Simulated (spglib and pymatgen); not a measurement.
## Y(AlC)₃ in P6₃/mmc

Space group P6₃/mmc (No. 194); a = 3.4174 Å, b = 3.4174 Å, c = 17.2664 Å, α = 90.00°, β = 90.00°, γ = 120.00°

| atom | site | symmetry | x | y | z |
|---|---|---|---|---|---|
| Y | 2a | -3m. | 0.0000 | 0.0000 | 0.0000 |
| Al | 4f | 3m. | 0.3333 | 0.6667 | 0.1342 |
| Al | 2d | -6m2 | 0.6667 | 0.3333 | 0.2500 |
| C | 4f | 3m. | 0.6667 | 0.3333 | 0.0936 |
| C | 2c | -6m2 | 0.3333 | 0.6667 | 0.2500 |

What layers does a cut along (001) meet, and what is the surface unit cell?

Surface mesh 3.417 Å × 3.417 Å, angle 120.0°, area 10.11 Å². The stacking repeats (up to a lateral shift) every 17.266 Å. Layers (atoms within 0.1 Å grouped), per mesh:

| layer | height (Å) | atoms | gap to next (Å) |
|---|---|---|---|
| 1 | 0.00 | Al C | 2.00 |
| 2 | 2.00 | Al | 0.70 |
| 3 | 2.70 | C | 1.62 |
| 4 | 4.32 | Y | 1.62 |
| 5 | 5.93 | C | 0.70 |
| 6 | 6.63 | Al | 2.00 |
| 7 | 8.63 | Al C | 2.00 |
| 8 | 10.63 | Al | 0.70 |
| 9 | 11.33 | C | 1.62 |
| 10 | 12.95 | Y | 1.62 |
| 11 | 14.57 | C | 0.70 |
| 12 | 15.27 | Al | 2.00 |

Coordinates from mp-1104050 of the Materials Project (computed, not measured). Analysis: spglib and pymatgen, 0.01 Å.
